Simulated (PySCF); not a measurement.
Gas-phase reaction: CS + 6 C2H6 ⇌ CH3SH + 4 C3H8

Method: PySCF energies plus ideal-gas RRHO corrections (1 bar). † marks an energy on the PBE0/def2-TZVP geometry and frequencies; other levels use their own. CCSD(T) freezes the core. 6-31G* has spherical d functions here. All species are closed-shell singlets. CCSD(T) isn't extrapolated to the basis-set limit; its ΔH°(298 K) is -203.3 kJ in def2-SVP and -210.4 kJ in def2-TZVPP. The harmonic model lacks anharmonicity and excited electronic states, which grow with temperature; levels with a mode under 35 cm⁻¹ are left out. Internal rotation in C2H6, CH3SH, C3H8 is treated as a harmonic vibration of one conformer, which makes the entropy rough. Warning, large T1 diagnostic: CS (CCSD(T)/def2-SVP†).

| level | ΔE electronic, kJ | ΔH°(298 K), kJ | ΔS°(298 K), J/K | ΔG°(1600 K), kJ |
|---|---|---|---|---|
| CCSD(T)/def2-SVP† | -217 | -203 | -250 | 173 |
| HF/6-31G* | -206 | -189 | -254 | 197 |
| PBE/def2-SVP | -261 | -248 | -250 | 128 |
| PBE/def2-TZVP† | -241 | -228 | -250 | 149 |
| PBE0/def2-TZVP | -267 | -253 | -250 | 123 |
ΔH° is lowest at PBE0/def2-TZVP and highest at HF/6-31G*. No reference value is set beside these.
